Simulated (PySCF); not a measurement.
C₂H₅BFNO, SMILES NB1OC[C@@H]1F.

Coordinates come from a B3LYP-D3(BJ)/def2-SVP optimisation. The structure was generated by enumeration; whether it is a known compound was not checked. One conformer was computed; it need not be the lowest.

All values below come from PBE/def2-TZVP run with PySCF.

Gas-phase values at a fixed geometry.

### Question
Estimate the frontier levels, gap, dipole moment and polarisability. (The exact figures need the calculation; the answer reports its results.)

### Answer

The highest occupied level comes out as -6.38 eV. The lowest empty level comes out as -0.36 eV and the orbital gap is 6.02 eV. The dipole moment is 1.63 D, the quadrupole, principal values (traceless, Buckingham form, about the centre of nuclear charge) comes out as -9.95, -1.13, 11.09 D·Å and the mean static polarisability is 48.7 bohr³ (7.22 Å³). The polarisability, principal values is 40.1, 45.5, 60.4 bohr³.
